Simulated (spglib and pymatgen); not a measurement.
Simulated powder pattern, Cu Kα, λ = 1.54184 Å (kinematic, ideal powder, no thermal factors, no anomalous dispersion; the 14 strongest lines at most, above 1 %, up to 2θ = 90°):

```
2θ (°)  I/Imax (%)
------  ----------
18.06           42
19.41           21
30.70           38
31.28          100
32.11           15
33.17           56
45.02           32
47.43           16
54.94           18
56.17           12
57.56           26
59.10           12
63.09           16
80.07           14
```

### Question
Pick the candidate that matches the pattern.
(A) NaV(OF)2, P2₁ (No. 4), a = 6.5629 Å, b = 3.5755 Å, c = 7.3216 Å, α = γ = 90.00°, β = 110.05°
(B) NaCaVO4, Cmcm (No. 63), a = 5.9775 Å, b = 9.4186 Å, c = 7.2049 Å, α = β = γ = 90.00°
(C) Cs2NaVO4, P2₁/m (No. 11), a = 6.1914 Å, b = 6.2830 Å, c = 8.4356 Å, α = γ = 90.00°, β = 93.12°
(D) NaVCdO4, Cmcm (No. 63), a = 5.8250 Å, b = 9.1448 Å, c = 7.0336 Å, α = β = γ = 90.00°

### Answer
D, NaVCdO4, Cmcm (No. 63), a = 5.8250 Å, b = 9.1448 Å, c = 7.0336 Å, α = β = γ = 90.00°

Other candidates: NaV(OF)2, DFT-relaxed, Materials Project mp-18953; NaCaVO4, DFT-relaxed, Materials Project mp-19302; Cs2NaVO4, DFT-relaxed, Materials Project mp-19447.

The structure is the DFT-relaxed one (GGA, GGA+U or r2SCAN) of Materials Project entry mp-19449. (spglib and pymatgen; tolerance 0.01 Å.)
